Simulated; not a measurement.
## Ge (diamond structure), [110] wires, ended by H, no dimers: depth of the top filled level under vacuum against diameter

These are PBE (plane waves to 420 eV, PAW) values and carry that method's errors.

Model cells with vacuum, atoms relaxed in the symmetry of the start, period held at the bulk value; no spin polarisation, no spin-orbit coupling. d is the diameter of a cylinder or sphere that holds the atoms under the ending at bulk density. The facets, and so the share of each kind of surface atom, change from size to size. 9 of 13 runs at hand, spread evenly through the series. Cells whose bonds changed on relaxing and cells without a resolved gap or vacuum level, or with an edge level over 85 % on the outer atoms, are not counted.

```
cell     d (Å)  depth of the top filled level under vacuum (eV)   fit  residual
-------  -----  -----------------------------------------------  ----  --------
Ge13H12   9.85                                             4.97  4.93      0.04
Ge14H12  10.23                                             4.87  4.89     -0.02
Ge15H12  10.58                                             4.86  4.86      0.00
Ge16H12  10.93                                             4.80  4.84     -0.04
Ge30H20  14.97                                             4.65  4.64      0.01
Ge40H20  17.28                                             4.61  4.58      0.03
Ge44H20  18.13                                             4.55  4.56     -0.01
Ge69H32  22.70                                             4.47  4.49     -0.02
```

Least squares on these 8 rows with a + b/d^1.5 gives a = 4.312, b = 18.99; the standard error (residuals over rows less coefficients) is 0.030 eV. It is the least of the forms tried; the others: a + b/d, 0.031 eV; a + b/d^2, 0.031 eV.

One run of the series is withheld: Ge34H20, d (Å) 15.94. What does the fit predict for it, and what does the run give?

The fit gives 4.61 eV; the run gives 4.60 eV. The fit is high by 0.01 eV, a miss in the last digit.
